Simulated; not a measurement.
A self-consistent single point of Al₃Sc (P4mm, 4 atoms in the cell) with the unnamed code.

Computed with PBE, harder PAW files (source: dft) (plane waves; the unnamed code).

```yaml
crystal:
  lattice:
    - [4.08770, 0.00000, 0.00000]
    - [0.00000, 4.08770, 0.00000]
    - [0.00000, 0.00000, 4.08770]
  atoms:
    - { symbol: Sc, position: [0.00000, 0.00000, 0.01223] }
    - { symbol: Al, position: [0.00000, 0.50000, 0.50000] }
    - { symbol: Al, position: [0.50000, 0.00000, 0.50000] }
    - { symbol: Al, position: [0.50000, 0.50000, 0.00000] }
```

Reference input (self-consistent single point, DFT, PBE, plane waves, default PAW files): basis.ecutwfc = 420 eV; kpoints.mp_grid.grid = 8 8 8; hamiltonian.xc = pbe; hamiltonian.pseudopotentials = {kind: paw} (the program's default PAW files); scf.occupations.method = fermi_dirac; scf.occupations.width = 0.1 eV. This run's input differs from it in these lines:

Input for the unnamed code:
```diff
@@ -12,3 +12,3 @@
 basis:
-  ecutwfc: 420.0
+  ecutwfc: 1800.0
 kpoints:
@@ -20,2 +20,3 @@
     kind: paw
+    source: dft
 scf:
```

The program printed (abridged):

```
SCF iter   1: F=—  HF=-9431.250245 eV  |F-HF|=—  |Δ(HF+E_count)|=         —  Δρ=3.23e-2  dr2=1.53e0  ethr=3.10e-3  ⟨swp⟩=6.8  Hψ=9288  notcnv=0
all-band conjugate gradients solve this SCF's bands
preconditioner: auto → Kerker (q_TF=auto, 2.535 Å⁻¹)
SCF iter   2: F=—  HF=-9430.993100 eV  |F-HF|=—  |Δ(HF+E_count)|=   2.57e-1  Δρ=1.86e-2  dr2=3.94e-1  ethr=3.10e-3  ⟨swp⟩=2.1  Hψ=2956  notcnv=0
SCF iter   3: F=—  HF=-9430.880286 eV  |F-HF|=—  |Δ(HF+E_count)|=   1.13e-1  Δρ=6.91e-3  dr2=5.97e-2  ethr=8.95e-4  ⟨swp⟩=2.1  Hψ=2760  notcnv=0
SCF iter   4: F=—  HF=-9430.860776 eV  |F-HF|=—  |Δ(HF+E_count)|=   1.95e-2  Δρ=1.40e-3  dr2=8.14e-4  ethr=1.36e-4  ⟨swp⟩=2.0  Hψ=2763  notcnv=0
SCF iter   5: F=—  HF=-9430.860774 eV  |F-HF|=—  |Δ(HF+E_count)|=   2.78e-6  Δρ=2.08e-4  dr2=3.34e-5  ethr=1.85e-6  ⟨swp⟩=2.0  Hψ=2759  notcnv=0
SCF iter   6: F=—  HF=-9430.860703 eV  |F-HF|=—  |Δ(HF+E_count)|=   7.05e-5  Δρ=3.79e-5  dr2=1.05e-6  ethr=7.60e-8  ⟨swp⟩=2.0  Hψ=2498  notcnv=0
SCF iter   7: F=-9430.860703 eV  HF=-9430.860703 eV  |F-HF|=7.11e-8  |Δ(HF+E_count)|=   1.25e-7  Δρ=9.83e-6  dr2=9.03e-8  ethr=2.27e-10  ⟨swp⟩=9.0  Hψ=10923  notcnv=0
SCF 1 converged in 7 iterations: F = -9430.860703 eV  dr2 = 9.03e-8
Free energy (F): -9430.860703 eV
Internal energy: -9430.816650 eV  (E = F + TS)
E sigma→0 (E₀):  -9430.838677 eV
Entropy (-TS):   -0.044053 eV (-11.013 meV/atom)
Fermi energy:    10.732529 eV
--- Forces (eV/Å), atoms counted from 1 ---
  atom   1  Sc     0.00000000     0.00000000    -0.48513501
  atom   2  Al     0.00000000     0.00000000     0.21864475
  atom   3  Al     0.00000000     0.00000000     0.21864475
  atom   4  Al     0.00000000     0.00000000     0.04783187
--- Stress (GPa, compression-positive) ---
        1.280860       0.000000      -0.000000
        0.000000       1.280860       0.000000
       -0.000000       0.000000       1.293991
  P = ⅓ Tr σ = 1.2852 GPa (12.852 kbar)
  The stress holds the Pulay correction. Without it, at fixed plane waves, as pw.x and ABINIT print it: P = 1.2822 GPa
```

The run converged in 7 iterations. Against the reference run the pressure hardly changes (1.32 to 1.29 GPa) and the largest force stays at 0.485 eV/Å.

The starting cell has typed, rounded lattice constants, without a prior relaxation at this level. Its lattice was rescaled by up to half a per cent. One atom was moved a little off its site on purpose. The unnamed code's pressure includes its estimate of the finite-basis (Pulay) stress.

Cost on one core of a shared machine: roughly 70 s.
